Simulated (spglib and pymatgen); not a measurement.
Space group P-62m (No. 189); a = b = 7.3997 Å, c = 4.0672 Å, α = β = 90.00°, γ = 120.00°

| atom | site | symmetry | x | y | z |
|---|---|---|---|---|---|
| Dy | 3g | m2m | 0.5880 | 0.5880 | 0.5000 |
| Mg | 3f | m2m | 0.2428 | 0.2428 | 0.0000 |
| Pd | 2c | -6.. | 0.3333 | 0.6667 | 0.0000 |
| Pd | 1b | -62m | 0.0000 | 0.0000 | 0.5000 |

### Question
Generate every atomic position in the conventional cell.

### Answer
9 atoms, in fractional coordinates:

```json
[
 {"atom": "Dy", "x": "0.0000", "y": "0.4120", "z": "0.5000"},
 {"atom": "Dy", "x": "0.4120", "y": "0.0000", "z": "0.5000"},
 {"atom": "Dy", "x": "0.5880", "y": "0.5880", "z": "0.5000"},
 {"atom": "Mg", "x": "0.0000", "y": "0.7572", "z": "0.0000"},
 {"atom": "Mg", "x": "0.2428", "y": "0.2428", "z": "0.0000"},
 {"atom": "Mg", "x": "0.7572", "y": "0.0000", "z": "0.0000"},
 {"atom": "Pd", "x": "0.3333", "y": "0.6667", "z": "0.0000"},
 {"atom": "Pd", "x": "0.6667", "y": "0.3333", "z": "0.0000"},
 {"atom": "Pd", "x": "0.0000", "y": "0.0000", "z": "0.5000"}
]
```

Coordinates from mp-1078639 of the Materials Project (computed, not measured). (spglib and pymatgen; tolerance 0.01 Å.)
